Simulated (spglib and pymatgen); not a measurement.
CsLa(WO4)2: one structure

```cif
data_Cs4La4O32W8
_chemical_formula_sum 'Cs4 La4 W8 O32'
_space_group_name_H-M_alt 'C2/c'
_space_group_IT_number 15
_space_group_name_Hall '-C 2yc'
_cell_length_a 11.08332
_cell_length_b 11.09897
_cell_length_c 7.69994
_cell_angle_alpha 90.000
_cell_angle_beta 129.846
_cell_angle_gamma 90.000
loop_
_space_group_symop_operation_xyz
  'x, y, z'
  '-x, -y, -z'
  '-x, y, -z+1/2'
  'x, -y, z+1/2'
  'x+1/2, y+1/2, z'
  '-x+1/2, -y+1/2, -z'
  '-x+1/2, y+1/2, -z+1/2'
  'x+1/2, -y+1/2, z+1/2'
loop_
_atom_site_label
_atom_site_type_symbol
_atom_site_symmetry_multiplicity
_atom_site_Wyckoff_symbol
_atom_site_fract_x
_atom_site_fract_y
_atom_site_fract_z
_atom_site_occupancy
Cs1 Cs 4 e 0.00000 0.19829 0.75000 1
La1 La 4 e 0.00000 0.22456 0.25000 1
W1 W 8 f 0.18972 0.49556 0.22223 1
O1 O 8 f 0.31608 0.06373 0.06444 1
O2 O 8 f 0.27175 0.34652 0.36448 1
O3 O 8 f 0.02215 0.39562 0.47125 1
O4 O 8 f 0.13782 0.07739 0.19822 1
```

### Question
List the strongest reflections for Cu Kα radiation (λ = 1.54184 Å).

### Answer
Simulated powder pattern, Cu Kα, λ = 1.54184 Å (kinematic, ideal powder, no thermal factors, no anomalous dispersion; the 30 strongest lines at most, above 1 %, up to 2θ = 90°):

| 2θ (°) | d (Å) | I/Imax (%) | hkl |
|---|---|---|---|
| 13.11 | 6.753 | 15 | (110) |
| 15.97 | 5.549 | 18 | (020) |
| 26.27 | 3.393 | 34 | (130) |
| 26.40 | 3.377 | 93 | (220) |
| 27.35 | 3.261 | 34 | (-3 1 2) |
| 28.26 | 3.158 | 100 | (-2 2 2) |
| 30.24 | 2.956 | 46 | (002) |
| 32.26 | 2.775 | 22 | (040) |
| 32.48 | 2.756 | 15 | (-4 0 2) |
| 32.58 | 2.748 | 30 | (310) |
| 41.69 | 2.166 | 8.5 | (-5 1 2) |
| 44.80 | 2.023 | 23 | (042) |
| 45.56 | 1.991 | 17 | (132) |
| 46.44 | 1.955 | 7.2 | (-4 4 2) |
| 47.34 | 1.920 | 11 | (-4 0 4) |
| 47.97 | 1.896 | 20 | (-5 3 2) |
| 48.95 | 1.861 | 17 | (-3 5 2) |
| 50.31 | 1.814 | 10 | (222) |
| 52.34 | 1.748 | 20 | (350) |
| 53.57 | 1.711 | 22 | (-2 2 4) |
| 55.11 | 1.667 | 6.6 | (-2 6 2) |
| 55.65 | 1.651 | 12 | (-5 3 4) |
| 58.34 | 1.582 | 7.1 | (312) |
| 58.45 | 1.579 | 6.8 | (-4 4 4) |
| 59.82 | 1.546 | 11 | (530) |
| 60.68 | 1.526 | 8.0 | (-7 1 4) |
| 72.94 | 1.297 | 7.5 | (352) |
| 73.53 | 1.288 | 8.5 | (-5 7 2) |
| 74.97 | 1.267 | 6.3 | (-8 2 2) |
| 75.05 | 1.266 | 6.1 | (-7 5 4) |

Structure: Materials Project mp-1213173, relaxed with DFT. (spglib and pymatgen; tolerance 0.01 Å.)
